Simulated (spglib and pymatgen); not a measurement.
Space group I4₁/amd, origin choice 1 (No. 141); a = 4.3726 Å, b = 4.3726 Å, c = 10.2455 Å, α = 90.00°, β = 90.00°, γ = 90.00°

| atom | site | symmetry | x | y | z |
|---|---|---|---|---|---|
| Li | 4a | -4m2 | 0.0000 | 0.0000 | 0.0000 |
| Er | 4b | -4m2 | 0.0000 | 0.0000 | 0.5000 |
| O | 8e | 2mm. | 0.0000 | 0.0000 | 0.2781 |

Task: List all atoms of the conventional cell.

Result: 16 atoms, in fractional coordinates:

```json
[
 {"atom": "Li", "x": "0.0000", "y": "0.0000", "z": "0.0000"},
 {"atom": "Li", "x": "0.0000", "y": "0.5000", "z": "0.2500"},
 {"atom": "Li", "x": "0.5000", "y": "0.0000", "z": "0.7500"},
 {"atom": "Li", "x": "0.5000", "y": "0.5000", "z": "0.5000"},
 {"atom": "Er", "x": "0.0000", "y": "0.0000", "z": "0.5000"},
 {"atom": "Er", "x": "0.0000", "y": "0.5000", "z": "0.7500"},
 {"atom": "Er", "x": "0.5000", "y": "0.0000", "z": "0.2500"},
 {"atom": "Er", "x": "0.5000", "y": "0.5000", "z": "0.0000"},
 {"atom": "O", "x": "0.0000", "y": "0.0000", "z": "0.2781"},
 {"atom": "O", "x": "0.0000", "y": "0.0000", "z": "0.7219"},
 {"atom": "O", "x": "0.0000", "y": "0.5000", "z": "0.5281"},
 {"atom": "O", "x": "0.0000", "y": "0.5000", "z": "0.9719"},
 {"atom": "O", "x": "0.5000", "y": "0.0000", "z": "0.0281"},
 {"atom": "O", "x": "0.5000", "y": "0.0000", "z": "0.4719"},
 {"atom": "O", "x": "0.5000", "y": "0.5000", "z": "0.2219"},
 {"atom": "O", "x": "0.5000", "y": "0.5000", "z": "0.7781"}
]
```

Coordinates from mp-10971 of the Materials Project (computed, not measured). Analysis: spglib and pymatgen, 0.01 Å.
